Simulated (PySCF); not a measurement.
Gas-phase reaction: 3 GaHCl2 + O3 = 3 GaOH + 6 Cl

Method: PySCF energies (xtb for GFN2) plus ideal-gas RRHO corrections (1 bar). † marks an energy on the PBE0/def2-TZVP geometry and frequencies; other levels use their own. Open shells (unrestricted): Cl (multiplicity 2); the rest are closed-shell singlets. GFN2 has no spin-polarisation term. Spin-orbit splitting is ignored; it lowers the true energy and changes the entropy of Cl. Ga: all electrons, no relativistic terms. GaHCl2, GaOH: computed as isolated molecules; such fragments, hydroxides, amides, oligomers or adducts are transient or little studied in the gas. Strong static correlation: O3. Warning, point group unlike the PBE0 one: GaOH (GFN2-xTB).

| level | ΔH°(298 K), kJ |
|---|---|
| BLYP/def2-TZVP† | 844 |
| GFN2-xTB | ? |
| PBE/def2-TZVP† | 1037 |
| r2SCAN/def2-TZVP† | 1035 |
| LDA/def2-TZVP† | ? |

Problem. Some entries are withheld; supply them.

Solution. 
- GFN2-xTB, ΔH°(298 K), kJ: 758
- LDA/def2-TZVP†, ΔH°(298 K), kJ: 1303
